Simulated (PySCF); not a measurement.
Gas-phase reaction: Ga₂H₆ + 4 GaCl₃ ⇌ 6 GaHCl₂

Method: PySCF energies plus ideal-gas RRHO corrections (1 bar). † marks an energy on the PBE0/def2-TZVP geometry and frequencies. MP2 and CCSD(T) freeze the core. All species are closed-shell singlets. B3LYP is the form with VWN-RPA correlation. Ga: all electrons, no relativistic terms. Ga₂H₆, GaHCl₂: computed as isolated molecules; such fragments, hydroxides, amides, oligomers or adducts are transient or little studied in the gas. MP2 isn't extrapolated to the basis-set limit; its ΔH°(298 K) is 32.5 kJ in def2-SVP and 32.6 kJ in def2-TZVPP. CCSD(T) isn't extrapolated to the basis-set limit; its ΔH°(298 K) is 31.8 kJ in def2-SVP and 32.4 kJ in def2-TZVPP. The harmonic model lacks anharmonicity and excited electronic states, which grow with temperature; levels with a mode under 35 cm⁻¹ are left out.

ΔH° and ΔS° at 298 K: B3LYP/def2-TZVP† -14 kJ, 201 J/K; CCSD(T)/def2-SVP† 32 kJ, 201 J/K; HF/def2-TZVP† -29 kJ, 201 J/K; M06-2X/def2-TZVP† 20 kJ, 201 J/K; MP2/def2-SVP† 32 kJ, 201 J/K; MP2/def2-TZVPP† 33 kJ, 201 J/K.

Question: With the heat capacities included, give log10 K (1 bar) at 500, 600, 800, 1800, 2000 K from B3LYP/def2-TZVP†, CCSD(T)/def2-SVP†, HF/def2-TZVP†, M06-2X/def2-TZVP†, MP2/def2-SVP†, MP2/def2-TZVPP†.

Answer: 
```json
[
 {"T (K)": "500", "B3LYP/def2-TZVP†": "11.9", "CCSD(T)/def2-SVP†": "7.2", "HF/def2-TZVP†": "13.5", "M06-2X/def2-TZVP†": "8.4", "MP2/def2-SVP†": "7.1", "MP2/def2-TZVPP†": "7.1"},
 {"T (K)": "600", "B3LYP/def2-TZVP†": "11.7", "CCSD(T)/def2-SVP†": "7.7", "HF/def2-TZVP†": "13.0", "M06-2X/def2-TZVP†": "8.7", "MP2/def2-SVP†": "7.6", "MP2/def2-TZVPP†": "7.6"},
 {"T (K)": "800", "B3LYP/def2-TZVP†": "11.3", "CCSD(T)/def2-SVP†": "8.3", "HF/def2-TZVP†": "12.3", "M06-2X/def2-TZVP†": "9.1", "MP2/def2-SVP†": "8.3", "MP2/def2-TZVPP†": "8.2"},
 {"T (K)": "1800", "B3LYP/def2-TZVP†": "10.4", "CCSD(T)/def2-SVP†": "9.0", "HF/def2-TZVP†": "10.8", "M06-2X/def2-TZVP†": "9.4", "MP2/def2-SVP†": "9.0", "MP2/def2-TZVPP†": "9.0"},
 {"T (K)": "2000", "B3LYP/def2-TZVP†": "10.3", "CCSD(T)/def2-SVP†": "9.1", "HF/def2-TZVP†": "10.7", "M06-2X/def2-TZVP†": "9.4", "MP2/def2-SVP†": "9.1", "MP2/def2-TZVPP†": "9.0"}
]
```
